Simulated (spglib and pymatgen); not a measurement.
MgBiF6 in R-3

```cif
data_Bi3F18Mg3
_chemical_formula_sum 'Mg3 Bi3 F18'
_space_group_name_H-M_alt 'R-3 :H'
_space_group_IT_number 148
_space_group_name_Hall '-R 3'
_cell_length_a 5.22750
_cell_length_b 5.22750
_cell_length_c 14.37219
_cell_angle_alpha 90.000
_cell_angle_beta 90.000
_cell_angle_gamma 120.000
loop_
_atom_site_label
_atom_site_type_symbol
_atom_site_symmetry_multiplicity
_atom_site_Wyckoff_symbol
_atom_site_fract_x
_atom_site_fract_y
_atom_site_fract_z
_atom_site_occupancy
Mg1 Mg 3 b 0.00000 0.00000 0.50000 1
Bi1 Bi 3 a 0.00000 0.00000 0.00000 1
F1 F 18 f 0.03270 0.34943 0.08665 1
```

**Question.** State what symmetry allows for the dielectric, piezoelectric and elastic tensors.

**Answer.** 
```
Property                                                                                                             Result
------------------------  -------------------------------------------------------------------------------------------------
Point group                                                                                                              -3
Centre of inversion                                                                                                     yes
Chiral (Sohncke) group                                                                                                   no
Spontaneous polarisation                                                                                          forbidden
Dielectric tensor                                                                     2 independent; non-zero ε11, ε22, ε33
Piezoelectric tensor                                                                                               all zero
Elastic tensor            7 independent; non-zero C11, C12, C13, C14, C15, C22, C23, C24, C25, C33, C44, C46, C55, C56, C66
```

(Cartesian frame: a along x, b in the xy plane; Voigt indices.)

Structure: Materials Project mp-1383723, relaxed with DFT. Worked out with spglib and pymatgen to 0.01 Å.
